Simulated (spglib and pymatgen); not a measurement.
This cell was written in a non-standard basis with a shifted origin.

```cif
data_Nb8Ni8Si14
_chemical_formula_sum 'Nb8 Ni8 Si14'
_space_group_name_H-M_alt 'P 1'
_space_group_IT_number 1
_cell_length_a 12.64942
_cell_length_b 9.29046
_cell_length_c 17.88898
_cell_angle_alpha 15.685
_cell_angle_beta 135.000
_cell_angle_gamma 132.904
loop_
_space_group_symop_operation_xyz
  'x, y, z'
loop_
_atom_site_label
_atom_site_type_symbol
_atom_site_fract_x
_atom_site_fract_y
_atom_site_fract_z
_atom_site_occupancy
Nb1 Nb 0.77355 0.72317 0.56412 1
Nb2 Nb 0.04263 0.72317 0.56412 1
Nb3 Nb 0.04263 0.72317 0.83320 1
Nb4 Nb 0.85119 0.72317 0.00722 1
Nb5 Nb 0.31171 0.72317 0.83320 1
Nb6 Nb 0.23407 0.72317 0.39010 1
Nb7 Nb 0.23407 0.72317 0.19866 1
Nb8 Nb 0.85119 0.72317 0.19866 1
Ni1 Ni 0.54263 0.22317 0.80056 1
Ni2 Ni 0.83883 0.22317 0.59676 1
Ni3 Ni 0.24643 0.22317 0.30056 1
Ni4 Ni 0.83883 0.22317 0.09676 1
Ni5 Ni 0.54263 0.22317 0.30056 1
Ni6 Ni 0.24643 0.22317 0.80056 1
Ni7 Ni 0.54263 0.22317 0.09676 1
Ni8 Ni 0.54263 0.22317 0.59676 1
Si1 Si 0.04263 0.72317 0.99096 1
Si2 Si 0.62723 0.72317 0.99096 1
Si3 Si 0.04263 0.72317 0.40636 1
Si4 Si 0.75075 0.72317 0.69866 1
Si5 Si 0.44965 0.72317 0.60568 1
Si6 Si 0.33451 0.72317 0.99054 1
Si7 Si 0.33451 0.72317 0.69866 1
Si8 Si 0.75075 0.72317 0.40678 1
Si9 Si 0.63561 0.72317 0.19866 1
Si10 Si 0.04263 0.22215 0.44917 1
Si11 Si 0.04263 0.22419 0.94815 1
Si12 Si 0.44965 0.72317 0.19866 1
Si13 Si 0.45803 0.72317 0.40636 1
Si14 Si 0.63561 0.72317 0.79164 1
```

Task: Determine the space group and list the independent atoms.

Result: Tetragonal, point group 4/mmm, Pearson symbol tI60; the primitive cell holds 30 atoms. Sites, in one of the equivalent choices of origin:

Space group I4/mmm (No. 139); a = b = 12.649 Å, c = 5.023 Å, α = β = γ = 90.00°

| atom | site | symmetry | x | y | z |
|---|---|---|---|---|---|
| Nb | 8h | m.2m | 0.1345 | 0.1345 | 0.0000 |
| Nb | 8j | m2m. | 0.0000 | 0.1914 | 0.5000 |
| Si | 8j | m2m. | 0.0930 | 0.5000 | 0.0000 |
| Si | 4e | 4mm | 0.0000 | 0.0000 | 0.2495 |
| Si | 8h | m.2m | 0.2923 | 0.2923 | 0.0000 |
| Si | 8i | m2m. | 0.0000 | 0.2919 | 0.0000 |
| Ni | 16k | ..2 | 0.1481 | 0.3519 | 0.2500 |

Coordinates from mp-1193423 of the Materials Project (computed, not measured). Analysis: spglib and pymatgen, 0.01 Å.
